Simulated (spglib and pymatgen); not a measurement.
VCu$_{3}$(TeSe)$_{2}$ in Cmm2

Space group Cmm2 (No. 35); a = 8.0547 Å, b = 8.2674 Å, c = 5.7597 Å, α = 90.00°, β = 90.00°, γ = 90.00°

| atom | site | symmetry | x | y | z |
|---|---|---|---|---|---|
| V | 2a | mm2 | 0.0000 | 0.0000 | 0.9947 |
| Cu | 4c | ..2 | 0.2500 | 0.2500 | 0.9879 |
| Cu | 2a | mm2 | 0.0000 | 0.0000 | 0.5069 |
| Te | 4d | .m. | 0.2608 | 0.0000 | 0.2530 |
| Se | 4e | m.. | 0.0000 | 0.2344 | 0.7583 |

Q: List all atoms of the conventional cell.

A: 16 atoms, in fractional coordinates:

| atom | x | y | z |
|---|---|---|---|
| V | 0.0000 | 0.0000 | 0.9947 |
| V | 0.5000 | 0.5000 | 0.9947 |
| Cu | 0.2500 | 0.2500 | 0.9879 |
| Cu | 0.2500 | 0.7500 | 0.9879 |
| Cu | 0.7500 | 0.2500 | 0.9879 |
| Cu | 0.7500 | 0.7500 | 0.9879 |
| Cu | 0.0000 | 0.0000 | 0.5069 |
| Cu | 0.5000 | 0.5000 | 0.5069 |
| Te | 0.2392 | 0.5000 | 0.2530 |
| Te | 0.2608 | 0.0000 | 0.2530 |
| Te | 0.7392 | 0.0000 | 0.2530 |
| Te | 0.7608 | 0.5000 | 0.2530 |
| Se | 0.0000 | 0.2344 | 0.7583 |
| Se | 0.0000 | 0.7656 | 0.7583 |
| Se | 0.5000 | 0.2656 | 0.7583 |
| Se | 0.5000 | 0.7344 | 0.7583 |

Coordinates from mp-1216381 of the Materials Project (computed, not measured). (spglib and pymatgen; tolerance 0.01 Å.)
